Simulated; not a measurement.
# What a tighter setting buys: scf.convergence.dr2_threshold, AgCs2ZnS5C5N5 (Pmn2_1, 38 atoms in the cell)

Cell: a = 10.9698 Å, b = 5.9141 Å, c = 13.4654 Å, α = 90.00°, β = 90.00°, γ = 90.00°.

Method: PBEsol, default PAW files made with PBE (plane waves).

Base settings: kpoints.mp_grid.grid = 2 3 2; hamiltonian.xc = pbesol; hamiltonian.pseudopotentials = {kind: paw} (the program's default PAW files); scf.occupations.method = cold; scf.occupations.width = 0.01 Ry.

Misses are taken against the tightest run, 1e-12 eV, which need not be fully converged itself.

The count of work is k-points × plane waves × bands × iterations; it is no time, and leaves out set-up, grids and terms that scale otherwise. Core times come from one kind of shared machine and are given to one figure; runs under 30 s give none.

The starting cell comes from a database of published, mostly measured structures (it also holds non-ambient and calculated ones), without a prior relaxation at this level. Its lattice was rescaled by a random factor within 2.5 % of one. In the base run, forces exceed 1 eV/Å.

The runs (scf.convergence.dr2_threshold): 0.1 eV | 0.01 eV | 0.001 eV | 0.0001 eV | 1e-05 eV | 1e-06 eV | 1e-08 eV | 1e-10 eV | 1e-12 eV.

### Question
Which is the coarsest setting among those run that, with all tighter ones, holds the force on any atom within 0.1 eV/Å of the reference, and what does it save?

### Answer
0.01 eV, off by 0.0049 eV/Å; its saving against the reference is no more than about a factor of 2 in time.

```csv
scf.convergence.dr2_threshold,largest difference in the force on any atom (eV/Å),count of work / reference,core time / reference (rough)
0.1 eV,0.116,0.11,0.4
0.01 eV,0.005,0.21,0.7
0.001 eV,0.002,0.26,0.7
0.0001 eV,0.001,0.37,0.9
1e-05 eV,0.001,0.37,0.7
1e-06 eV,0.000,0.47,0.6
1e-08 eV,0.000,0.63,0.8
1e-10 eV,0.000,0.84,0.8
1e-12 eV,0.000,1.0,1
```

Keys are those of the program.
